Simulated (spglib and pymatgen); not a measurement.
Space group Immm (No. 71); a = 4.005 Å, b = 7.014 Å, c = 9.651 Å, α = β = γ = 90.00°

```tsv
atom	site	symmetry	x	y	z
La	2a	mmm	0.0000	0.0000	0.0000
Al	2d	mmm	0.0000	0.5000	0.0000
Al	8l	m..	0.0000	0.1886	0.3393
Ni	4j	mm2	0.0000	0.5000	0.2357
```

Decompose the zone-centre vibrations into irreducible representations and say which are IR or Raman active.

Point group mmm, 8 atoms in the primitive cell, 24 modes. Γ = 3Ag + B1g + 2B2g + 3B3g + Au + 5B1u + 5B2u + 4B3u. Acoustic: B1u + B2u + B3u. IR active: 4B1u + 4B2u + 3B3u. Raman active: 3Ag + B1g + 2B2g + 3B3g. Silent: Au. (Labels as in phonopy's character tables, standard setting.)

Structure: Materials Project mp-1080524, relaxed with DFT. (spglib and pymatgen; tolerance 0.01 Å.)
